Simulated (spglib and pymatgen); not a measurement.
```cif
data_Ba12Bi4Ir4O36Ru4
_chemical_formula_sum 'Ba12 Bi4 Ru4 Ir4 O36'
_space_group_name_H-M_alt 'Cc'
_space_group_IT_number 9
_space_group_name_Hall 'C -2yc'
_cell_length_a 6.03065
_cell_length_b 10.39915
_cell_length_c 14.95238
_cell_angle_alpha 90.000
_cell_angle_beta 92.565
_cell_angle_gamma 90.000
loop_
_atom_site_label
_atom_site_type_symbol
_atom_site_symmetry_multiplicity
_atom_site_Wyckoff_symbol
_atom_site_fract_x
_atom_site_fract_y
_atom_site_fract_z
_atom_site_occupancy
Ba1 Ba 4 a 0.00720 0.66630 0.09290 1
Ba2 Ba 4 a 0.49050 0.16490 0.40450 1
Ba3 Ba 4 a 0.00090 0.00680 0.24970 1
Bi1 Bi 4 a 0.49840 0.49950 0.49850 1
Ru1 Ru 4 a 0.01940 0.33370 0.16450 1
Ir1 Ir 4 a 0.98090 0.33400 0.33400 1
O1 O 4 a 0.31670 0.09110 0.57260 1
O2 O 4 a 0.18440 0.40780 0.43070 1
O3 O 4 a 0.27860 0.40450 0.10470 1
O4 O 4 a 0.21940 0.09470 0.89710 1
O5 O 4 a 0.04440 0.17260 0.09600 1
O6 O 4 a 0.45610 0.67310 0.40720 1
O7 O 4 a 0.00070 0.48920 0.24900 1
O8 O 4 a 0.23120 0.26020 0.26320 1
O9 O 4 a 0.27140 0.24090 0.73540 1
```

**Question.** How many optical modes are there at Γ, of which symmetry, and which show in IR and Raman spectra?

**Answer.** Point group m, 30 atoms in the primitive cell, 90 modes. Γ = 45A' + 45A''. Acoustic: 2A' + A''. IR active: 43A' + 44A''. Raman active: 43A' + 44A''. Silent: none. (Labels as in phonopy's character tables, standard setting.)

**Question.** State what symmetry allows for the dielectric, piezoelectric and elastic tensors.

**Answer.** Point group: m
Centre of inversion: no
Chiral (Sohncke) group: no
Spontaneous polarisation: allowed, components x, z
Dielectric tensor: 4 independent; non-zero ε11, ε22, ε33, ε13
Piezoelectric tensor: 10 independent; non-zero d11, d12, d13, d15, d24, d26, d31, d32, d33, d35
Elastic tensor: 13 independent; non-zero C11, C12, C13, C15, C22, C23, C25, C33, C35, C44, C46, C55, C66

(Cartesian frame: b along y, a along x; Voigt indices.)

The structure is the DFT-relaxed one (GGA, GGA+U or r2SCAN) of Materials Project entry mp-1228361. Analysis: spglib and pymatgen, 0.01 Å.
